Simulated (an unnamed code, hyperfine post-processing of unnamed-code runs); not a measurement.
# From spin density to shift: 23Na in Na3Li3Fe2P2C2O14

A spin-polarised calculation (DFT, PBEsol+U, plane-wave PAW, default files (PAW set soft_2), collinear spin, scalar-relativistic; the unnamed code) with all Fe moments parallel (S = 2 each) puts a spin density ρ↑ − ρ↓ of -0.003036 e/Å³, counted along the moments, at one Na nucleus (3 Fe through links of 68° (1), 81 to 90° (3), 95° (1) and 117° (1)). Take g = 2, spin-only moments and Θ = 0 K (a pure Curie law); γ/2π of 23Na is 11.2688 MHz/T.

**Task.** Find the contact field, the hyperfine constant and the contact shift at 320 K and 360 K, supposing that the crystal is a paramagnet with these local moments at both.

1. A spin density ρ_s carries a moment density μB ρ_s, and the contact field is B_c = (2μ₀/3) μB ρ_s. For 1 e/Å³ that is 7.769 T, so B_c = -0.02359 T.

2. With H = A S·I summed over the ions, A = γB_c/(2πS) = 11.2688 × −0.02359 / 2 = -0.133 MHz.

3. In a field B0 the paramagnet reaches only a fraction of saturation, M/M_sat = g μB (S + 1) B0 / [3 k_B (T − Θ)]. At 320 K this is 4.1982e-03 per tesla, or 3.95 % at 9.4 T.

4. The shift is that fraction of B_c over B0, so B0 drops out: δ = -0.02359 × 4.1982e-03 × 10⁶ = -99 ppm at 320 K.

5. At 360 K it scales by (320 − Θ)/(360 − Θ) = 0.889, to -88 ppm.

6. The sign says that the spin at the nucleus is opposite to the Fe moments, as where spin polarisation outweighs delocalisation. Over this level and the 2 others of the session's ladder with the same moment and an open gap (any hybrids aside), the field runs from -0.0246 to -0.0203 T. Orbital and pseudocontact parts are not included.

Wall times in the study that this comes from, which may hold more runs than are used here (unnamed code, Na3Li3Fe2P2C2O14, 26 atoms, cutoff 420 eV), all on 4 threads of Arm Neoverse V1, shared host:

| run | level | k-mesh | runs | wall time |
| --- | --- | --- | --- | --- |
| relaxation of atoms and fields at the nuclei | PBEsol+U, spin-polarised | 4×3×2 | 1 | 8.4 min |
| SCF and fields at the nuclei | PBEsol+U, spin-polarised | 4×3×3 | 4 | 2.9 to 3.1 min each |
| SCF and fields at the nuclei | LDA+U, spin-polarised | 4×3×3 | 1 | 2.3 min |

[Hosts, paths, dates, database ids (printed as entryN), source tags and the programs' standing remarks are cut or masked in the printed files.]
